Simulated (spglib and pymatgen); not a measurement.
The cell below is in an arbitrary setting: basis, origin, orientation and order of atoms are not standard.

```
CELL_PARAMETERS angstrom
     19.18475    -1.96416    11.29828
      0.28715     0.00000   -11.29828
     19.18475     1.96416    11.29828
ATOMIC_POSITIONS crystal
  Pr 0.57528 0.33618 0.27296
  Pr 0.10388 0.75498 0.80156
  Pr 0.83768 0.52518 0.53536
  Pr 0.36628 0.94398 0.06396
  S  0.46298 0.36438 0.16066
  S  0.87798 0.16818 0.57566
  S  0.30178 0.95398 0.99946
  S  0.21578 0.74918 0.91346
  S  0.28118 0.45228 0.97886
  S  0.12088 0.53228 0.81856
  S  0.60568 0.95788 0.30336
  S  0.02588 0.74388 0.72356
  S  0.72578 0.53098 0.42346
  S  0.82068 0.74788 0.51836
  S  0.19058 0.16898 0.88826
  S  0.47858 0.91578 0.17626
  S  0.75098 0.11118 0.44866
  S  0.63978 0.32618 0.33746
  S  0.33588 0.32228 0.03356
  S  0.38358 0.71878 0.08126
  S  0.06358 0.11198 0.76126
  S  0.01738 0.26418 0.71506
  S  0.92418 0.01598 0.62186
  S  0.91568 0.53628 0.61336
  S  0.55798 0.56138 0.25566
  S  0.66038 0.82788 0.35806
  Tm 0.47078 0.14008 0.16846
  Tm 0.67318 0.60308 0.37086
  Tm 0.00898 0.48718 0.70666
  Tm 0.81298 0.12528 0.51066
  Tm 0.54048 0.91838 0.23816
  Tm 0.40108 0.36178 0.09876
  Tm 0.12858 0.15488 0.82626
  Tm 0.26838 0.67708 0.96606
  Tm 0.93258 0.79298 0.63026
  Tm 0.20738 0.96508 0.90506
  Tm 0.73418 0.31508 0.43186
```

Q: Determine the space group and list the independent atoms.

A: Monoclinic, point group 2/m, Pearson symbol mS74; the primitive cell holds 37 atoms. Sites, in one of the equivalent choices of origin:

Space group C2/m (No. 12); a = 38.9438 Å, b = 3.9283 Å, c = 11.3019 Å, α = 90.00°, β = 91.46°, γ = 90.00°

| atom | site | symmetry | x | y | z |
|---|---|---|---|---|---|
| Pr | 4i | m | 0.1045 | 0.0000 | 0.0129 |
| Pr | 4i | m | 0.3669 | 0.0000 | 0.3487 |
| Tm | 4i | m | 0.2976 | 0.5000 | 0.0582 |
| Tm | 4i | m | 0.4618 | 0.0000 | 0.2707 |
| Tm | 4i | m | 0.1578 | 0.5000 | 0.3008 |
| Tm | 4i | m | 0.2634 | 0.0000 | 0.3518 |
| Tm | 4i | m | 0.0697 | 0.0000 | 0.3611 |
| Tm | 2a | 2/m | 0.0000 | 0.0000 | 0.0000 |
| S | 4i | m | 0.0872 | 0.0000 | 0.7531 |
| S | 4i | m | 0.1896 | 0.0000 | 0.6914 |
| S | 4i | m | 0.2802 | 0.0000 | 0.5893 |
| S | 4i | m | 0.4449 | 0.0000 | 0.4936 |
| S | 4i | m | 0.1349 | 0.0000 | 0.4520 |
| S | 4i | m | 0.0928 | 0.5000 | 0.2137 |
| S | 4i | m | 0.4534 | 0.0000 | 0.0309 |
| S | 4i | m | 0.3499 | 0.0000 | 0.0920 |
| S | 4i | m | 0.1690 | 0.0000 | 0.1519 |
| S | 4i | m | 0.0078 | 0.0000 | 0.2399 |
| S | 4i | m | 0.2550 | 0.0000 | 0.1191 |

The structure is the DFT-relaxed one (GGA, GGA+U or r2SCAN) of Materials Project entry mp-1203583. By spglib and pymatgen, symprec 0.01 Å.
